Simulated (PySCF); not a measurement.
Vertical excitations of a molecule C3H7FOSi from TDA-PBE/def2-SVPD (PySCF), as energy in eV (oscillator strength): 4.02 (0.004), 5.65 (0.050), 5.68 (0.011), 5.94 (0.035), 5.99 (0.016), 6.17 (0.026), 6.41 (0.038), 6.76 (0.023), 6.88 (0.005), 7.00 (0.012). Lowest triplet (TDA): 3.42 eV. Coordinates come from a PBE-D3(BJ)/def2-SVP optimisation. Other conformers were not sampled.

Q: Which molecule gave these data?
A) C=C(C)[Si@@H](O)F
B) C/C=C(\F)[SiH2]O
C) O[Si@@H](F)C1CC1
D) C[SiH2][C@@H](F)C=O

A: D, C[SiH2][C@@H](F)C=O
